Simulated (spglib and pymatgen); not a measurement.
The cell below is in an arbitrary setting: basis, origin, orientation and order of atoms are not standard.

```
CELL_PARAMETERS angstrom
     -4.65181    12.12904     0.90597
      4.55718     9.09637    -4.79508
     -7.43049    -2.41269    -5.85197
ATOMIC_POSITIONS crystal
  Cs 0.76533 0.10453 0.73115
  Cs 0.33853 0.10453 0.73115
  Cs 0.62683 0.95473 0.03825
  Cs 0.07703 0.64053 0.44995
  Cs 0.61303 0.56853 0.01235
  Cs 0.47703 0.25433 0.42405
  Cs 0.20243 0.10453 0.23115
  Cs 0.90143 0.10453 0.23115
  Cs 0.49083 0.64053 0.44995
  Cs 0.02683 0.56853 0.01235
  Ga 0.98023 0.24793 0.67355
  Ga 0.39923 0.40993 0.06645
  Ga 0.12363 0.96113 0.78875
  Ga 0.26513 0.67813 0.91435
  Ga 0.83873 0.53093 0.54795
  Ga 0.70463 0.79913 0.39585
  Se 0.25613 0.69613 0.16445
  Se 0.30233 0.30033 0.12555
  Se 0.70163 0.80513 0.65465
  Se 0.40223 0.40393 0.80765
  Se 0.84773 0.51293 0.29785
  Se 0.05443 0.81693 0.84535
  Se 0.11653 0.97533 0.54445
  Se 0.04943 0.39213 0.61695
  Se 0.60573 0.30033 0.12555
  Se 0.98733 0.23373 0.91785
  Se 0.80153 0.90873 0.33675
  Se 0.76683 0.39213 0.61695
  Se 0.33703 0.81693 0.84535
  Se 0.49813 0.90873 0.33675
```

**Question.** Find the space group, the conventional cell and the occupied Wyckoff positions.

**Answer.** Monoclinic, point group 2/m, Pearson symbol mS60; the primitive cell holds 30 atoms. Sites, in one of the equivalent choices of origin:

Space group C2/m (No. 12); a = 18.3424 Å, b = 13.0221 Å, c = 9.7611 Å, α = γ = 90.00°, β = 108.06°

| atom | site | symmetry | x | y | z |
|---|---|---|---|---|---|
| Cs | 8j | 1 | 0.2320 | 0.2069 | 0.2812 |
| Cs | 4g | 2 | 0.0000 | 0.2866 | 0.0000 |
| Cs | 4h | 2 | 0.5000 | 0.3495 | 0.5000 |
| Cs | 4i | m | 0.4251 | 0.0000 | 0.3071 |
| Ga | 4i | m | 0.2868 | 0.5000 | 0.1832 |
| Ga | 4i | m | 0.4283 | 0.5000 | 0.0576 |
| Ga | 4i | m | 0.1527 | 0.5000 | 0.3353 |
| Se | 8j | 1 | 0.3562 | 0.3587 | 0.1142 |
| Se | 4i | m | 0.2042 | 0.0000 | 0.5667 |
| Se | 4i | m | 0.0646 | 0.0000 | 0.1867 |
| Se | 4i | m | 0.1497 | 0.5000 | 0.0765 |
| Se | 8j | 1 | 0.0979 | 0.3483 | 0.3944 |

The structure is the DFT-relaxed one (GGA, GGA+U or r2SCAN) of Materials Project entry mp-1193337. By spglib and pymatgen, symprec 0.01 Å.
